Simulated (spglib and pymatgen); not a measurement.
This cell was written in a non-standard basis with a shifted origin.

```
Ho5Ni19P12
1.0
    6.92554    -1.48151   -10.43955
   -5.20781    -9.66996     6.20586
  -10.85262    13.39617    11.76662
Ho Ni P
5 19 12
Cartesian
 -6.49126   0.84531   5.02106
 -3.98052   7.49134   2.46447
  0.74385  -8.08552  -2.82339
 -3.16192  -5.67446   3.17169
 -6.01864  10.00714   4.67425
  3.39432  -1.18660  -5.41979
 -8.69307   2.60585   7.15695
 -2.19152   5.70841   0.63649
 -0.86654  -6.23136  -1.11246
 -4.99054  -1.14081   3.35885
 -2.87365  -3.62017   1.09878
 -8.79294   0.77780   9.14606
  0.98298   1.06470  -2.99577
 -1.72316   0.17428   1.22058
 -3.82355   2.54659   3.44001
-10.59379   3.37370  11.19651
 -5.60667   3.70362   5.09918
  0.25853  -2.27186  -0.92800
 -6.68576  -1.45026   6.95935
 -7.74898   6.34802   7.42191
 -4.36876  -3.36293   4.69596
 -0.37577   2.74190  -1.52259
-12.13273   6.22069  13.11380
 -8.67468   8.53468   8.69969
 -1.55191  -2.03299   0.51085
 -9.49309  -4.12585  10.78389
  2.01374  -2.92241  -4.82616
 -7.06173   0.65389   7.79761
 -2.46828  -8.97359   1.77820
 -7.31644   4.25895   6.54461
 -5.86190  -4.78461   5.45762
-11.42703  -1.73866  12.88070
  0.48251  -4.44488  -1.66882
 -8.87086   2.88703   9.75910
 -3.50474   0.47688   2.65424
 -3.63613   4.05164   1.29954
```

What is the symmetry of this crystal? Give space group, standard cell and sites.

Hexagonal, point group -6m2, Pearson symbol hP36; the primitive cell holds 36 atoms. Sites, in one of the equivalent choices of origin:

Space group P-62m (No. 189); a = 12.0511 Å, b = 12.0511 Å, c = 3.7299 Å, α = 90.00°, β = 90.00°, γ = 120.00°

| atom | site | symmetry | x | y | z |
|---|---|---|---|---|---|
| Ho | 3g | m2m | 0.1878 | 0.1878 | 0.5000 |
| Ho | 2c | -6.. | 0.3333 | 0.6667 | 0.0000 |
| Ni | 3g | m2m | 0.7154 | 0.7154 | 0.5000 |
| Ni | 6j | m.. | 0.1826 | 0.3800 | 0.0000 |
| Ni | 6k | m.. | 0.1252 | 0.6399 | 0.5000 |
| Ni | 3f | m2m | 0.0000 | 0.4470 | 0.0000 |
| Ni | 1a | -62m | 0.0000 | 0.0000 | 0.0000 |
| P | 6k | m.. | 0.1667 | 0.4794 | 0.5000 |
| P | 3f | m2m | 0.0000 | 0.1782 | 0.0000 |
| P | 3f | m2m | 0.0000 | 0.6326 | 0.0000 |

Structure: Materials Project mp-16375, relaxed with DFT. Worked out with spglib and pymatgen to 0.01 Å.
